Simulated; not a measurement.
Isomers of C4H10O, B3LYP-D3(BJ)/def2-TZVP minima from an xTB search, which can miss the lowest.
Isomer 1, SMILES CC(C)(C)O (charge 0, multiplicity 1):
```xyz
15

C      0.2955    -1.2436    -0.8237
C     -0.0167     0.1146    -0.2086
C      1.1366     0.5913     0.6745
C     -1.3238     0.0671     0.5829
O     -0.1648     1.0054    -1.3294
H      1.2111    -1.1887    -1.4133
H     -0.5171    -1.5550    -1.4809
H      0.4250    -1.9981    -0.0466
H      2.0557     0.6556     0.0912
H      0.9226     1.5801     1.0889
H      1.3017    -0.0912     1.5106
H     -1.5622     1.0518     0.9940
H     -1.2549    -0.6338     1.4171
H     -2.1451    -0.2420    -0.0644
H     -0.3637     1.8864    -0.9925
```
Isomer 2, SMILES CCC(C)O (charge 0, multiplicity 1):
```xyz
15

C      1.954    -0.312     0.132
C      0.707     0.331    -0.465
C     -0.586    -0.085     0.234
C     -1.803     0.645    -0.316
O     -0.774    -1.503     0.185
H      1.879    -1.399     0.108
H      2.852    -0.018    -0.416
H      2.086    -0.012     1.174
H      0.623     0.074    -1.529
H      0.791     1.421    -0.422
H     -0.492     0.130     1.302
H     -1.706     1.725    -0.188
H     -1.920     0.446    -1.386
H     -2.708     0.314     0.194
H     -0.904    -1.756    -0.737
```

Cores are frozen in the correlated methods. MP2 and its Hartree–Fock in cc-pVTZ are density fitted.

The values were computed with Gaussian orbitals.

The energy of isomer 2 above isomer 1 is E(isomer 2) − E(isomer 1). Total energies (hartree):

| level | isomer 2 | isomer 1 |
|---|---|---|
| HF/cc-pVDZ | -232.1719610 | -232.1750991 |
| MP2/cc-pVDZ | -232.9413856 | -232.9471950 |
| HF/cc-pVTZ | -232.2416605 | -232.2454169 |
| MP2/cc-pVTZ | -233.1940644 | -233.2006844 |
| CCSD(T)/cc-pVDZ | -233.0269588 | -233.0321957 |

**Question.** Work out the energy of isomer 2 above isomer 1 at the basis-set limit: extrapolate the MP2 correlation part as X⁻³, take Hartree–Fock from the larger set, and add the CCSD(T) − MP2 difference of cc-pVDZ.

**Answer.** 
1. Differences (1 hartree = 627.509 kcal/mol): HF/cc-pVDZ 1.969; MP2/cc-pVDZ 3.645; HF/cc-pVTZ 2.357; MP2/cc-pVTZ 4.154; CCSD(T)/cc-pVDZ 3.286.
2. Correlation parts, MP2 less HF: 1.676 in cc-pVDZ (X = 2), 1.797 in cc-pVTZ (X = 3).
3. Limit (3³·(1.797) − 2³·(1.676))/(3³ − 2³) = 1.848; with HF/cc-pVTZ it gives 4.205.
4. CCSD(T) less MP2 in cc-pVDZ: -0.359.
Result: 3.85 kcal/mol, against 3.65 at MP2/cc-pVDZ. It is an estimate of this method's limit, not of the exact value.
